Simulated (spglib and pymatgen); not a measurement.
HoAl3Cu in I4mm

```cif
data_Al6Cu2Ho2
_chemical_formula_sum 'Ho2 Al6 Cu2'
_space_group_name_H-M_alt 'I4mm'
_space_group_IT_number 107
_space_group_name_Hall 'I 4 -2'
_cell_length_a 4.09662
_cell_length_b 4.09662
_cell_length_c 10.61973
_cell_angle_alpha 90.000
_cell_angle_beta 90.000
_cell_angle_gamma 90.000
loop_
_atom_site_label
_atom_site_type_symbol
_atom_site_symmetry_multiplicity
_atom_site_Wyckoff_symbol
_atom_site_fract_x
_atom_site_fract_y
_atom_site_fract_z
_atom_site_occupancy
Ho1 Ho 2 a 0.00000 0.00000 0.99542 1
Al1 Al 2 a 0.00000 0.00000 0.40155 1
Al2 Al 4 b 0.00000 0.50000 0.24208 1
Cu1 Cu 2 a 0.00000 0.00000 0.61998 1
```

Q: Do the factor-group analysis of the Γ-point phonons.

A: Point group 4mm, 5 atoms in the primitive cell, 15 modes. Γ = 4A1 + B1 + 5E. Acoustic: A1 + E. IR active: 3A1 + 4E. Raman active: 3A1 + B1 + 4E. Silent: none. (Labels as in phonopy's character tables, standard setting.)

Structure: Materials Project mp-1224113, relaxed with DFT. By spglib and pymatgen, symprec 0.01 Å.
